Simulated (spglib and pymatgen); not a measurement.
```yaml
crystal:
  lattice:
    - [12.29131, 0.00000, 0.00000]
    - [0.00000, 4.35947, 0.00000]
    - [0.00000, 0.00000, 15.65177]
  atoms:
    - { symbol: Yb, position: [0.49157, 0.25000, 0.36978] }
    - { symbol: Yb, position: [0.50843, 0.75000, 0.63022] }
    - { symbol: Yb, position: [0.00843, 0.75000, 0.86978] }
    - { symbol: Yb, position: [0.99157, 0.25000, 0.13022] }
    - { symbol: Yb, position: [0.35913, 0.25000, 0.90818] }
    - { symbol: Yb, position: [0.64087, 0.75000, 0.09182] }
    - { symbol: Yb, position: [0.14087, 0.75000, 0.40818] }
    - { symbol: Yb, position: [0.85913, 0.25000, 0.59182] }
    - { symbol: Pb, position: [0.81460, 0.25000, 0.31070] }
    - { symbol: Pb, position: [0.18540, 0.75000, 0.68930] }
    - { symbol: Pb, position: [0.68540, 0.75000, 0.81070] }
    - { symbol: Pb, position: [0.31460, 0.25000, 0.18930] }
    - { symbol: Se, position: [0.15765, 0.25000, 0.82424] }
    - { symbol: Se, position: [0.84235, 0.75000, 0.17576] }
    - { symbol: Se, position: [0.34235, 0.75000, 0.32424] }
    - { symbol: Se, position: [0.65765, 0.25000, 0.67576] }
    - { symbol: Se, position: [0.18751, 0.25000, 0.54094] }
    - { symbol: Se, position: [0.81249, 0.75000, 0.45906] }
    - { symbol: Se, position: [0.31249, 0.75000, 0.04094] }
    - { symbol: Se, position: [0.68751, 0.25000, 0.95906] }
    - { symbol: Se, position: [0.04371, 0.25000, 0.31738] }
    - { symbol: Se, position: [0.95629, 0.75000, 0.68262] }
    - { symbol: Se, position: [0.45629, 0.75000, 0.81738] }
    - { symbol: Se, position: [0.54371, 0.25000, 0.18262] }
    - { symbol: Se, position: [0.38381, 0.25000, 0.54519] }
    - { symbol: Se, position: [0.61619, 0.75000, 0.45481] }
    - { symbol: Se, position: [0.11619, 0.75000, 0.04519] }
    - { symbol: Se, position: [0.88381, 0.25000, 0.95481] }
```

Q: Write the same structure as an XYZ file.

A: 
```xyz
28
Lattice="12.2913 0.0000 0.0000 0.0000 4.3595 0.0000 0.0000 0.0000 15.6518" Properties=species:S:1:pos:R:3 pbc="T T T"
Yb     6.0420     1.0899     5.7877
Yb     6.2493     3.2696     9.8641
Yb     0.1036     3.2696    13.6136
Yb    12.1877     1.0899     2.0382
Yb     4.4142     1.0899    14.2146
Yb     7.8771     3.2696     1.4371
Yb     1.7315     3.2696     6.3887
Yb    10.5598     1.0899     9.2630
Pb    10.0125     1.0899     4.8630
Pb     2.2788     3.2696    10.7888
Pb     8.4245     3.2696    12.6889
Pb     3.8668     1.0899     2.9629
Se     1.9377     1.0899    12.9008
Se    10.3536     3.2696     2.7510
Se     4.2079     3.2696     5.0749
Se     8.0834     1.0899    10.5768
Se     2.3047     1.0899     8.4667
Se     9.9866     3.2696     7.1851
Se     3.8409     3.2696     0.6408
Se     8.4504     1.0899    15.0110
Se     0.5373     1.0899     4.9676
Se    11.7541     3.2696    10.6842
Se     5.6084     3.2696    12.7934
Se     6.6829     1.0899     2.8583
Se     4.7175     1.0899     8.5332
Se     7.5738     3.2696     7.1186
Se     1.4281     3.2696     0.7073
Se    10.8632     1.0899    14.9445
```

Structure: Materials Project mp-1193937, relaxed with DFT. Analysis: spglib and pymatgen, 0.01 Å.
